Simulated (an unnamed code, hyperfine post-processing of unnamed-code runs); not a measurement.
# A contact shift by hand: 7Li in Li3VP2O8

A spin-polarised calculation (DFT, PBEsol+U, plane-wave PAW, default files (PAW set soft_2), collinear spin, scalar-relativistic; the unnamed code) with all V moments parallel (S = 1 each) puts a spin density ρ↑ − ρ↓ of 0.002633 e/Å³, counted along the moments, at one Li nucleus (3 V through links of 104° (1) and 114° (2)). Take g = 2, spin-only moments and Θ = 0 K (a pure Curie law); γ/2π of 7Li is 16.5483 MHz/T.

**Task.** Find the contact field, the hyperfine constant and the contact shift at 320 K and 360 K, supposing that the crystal is a paramagnet with these local moments at both.

1. A spin density ρ_s carries a moment density μB ρ_s, and the contact field is B_c = (2μ₀/3) μB ρ_s. For 1 e/Å³ that is 7.769 T, so B_c = 0.02046 T.

2. With H = A S·I summed over the ions, A = γB_c/(2πS) = 16.5483 × 0.02046 / 1 = 0.339 MHz.

3. In a field B0 the paramagnet reaches only a fraction of saturation, M/M_sat = g μB (S + 1) B0 / [3 k_B (T − Θ)]. At 320 K this is 2.7988e-03 per tesla, or 1.97 % at 7.05 T.

4. The shift is that fraction of B_c over B0, so B0 drops out: δ = 0.02046 × 2.7988e-03 × 10⁶ = 57 ppm at 320 K.

5. At 360 K it scales by (320 − Θ)/(360 − Θ) = 0.889, to 51 ppm.

6. The sign says that the spin at the nucleus is parallel to the V moments, as where half-filled orbitals delocalise onto the site. Over this level and the 2 others of the session's ladder with the same moment and an open gap (any hybrids aside), the field runs from 0.0197 to 0.0205 T. The flip reverses only 2 of the 4 nearest couplings; if all are alike and farther ones are small, Θ would be near -34 K, and at 320 K every shift would be 0.90 times the value at Θ = 0. Orbital and pseudocontact parts are not included.

Measured cost of this study's runs, whether or not they are used above (unnamed code, Li3VP2O8, 28 atoms), all on 4 threads of Arm Neoverse V2, shared host:

| run | level | k-mesh | cutoff | runs | wall time |
| --- | --- | --- | --- | --- | --- |
| relaxation of atoms and fields at the nuclei | PBEsol+U, spin-polarised | 2×4×3 | 420 eV | 1 | 50 s |
| SCF and fields at the nuclei | PBEsol+U, spin-polarised | 3×5×4 | 420 eV | 3 | 41 to 73 s each |
| SCF and fields at the nuclei | r2SCAN, spin-polarised | 3×5×4 | 500 eV | 1 | 1.7 min |
| SCF and fields at the nuclei (altered settings) | PBEsol+U, spin-polarised | 3×5×4 | 420 eV | 1 | 71 s |

[Hosts, paths, dates, database ids (printed as entryN), source tags and the programs' standing remarks are cut or masked in the printed files.]
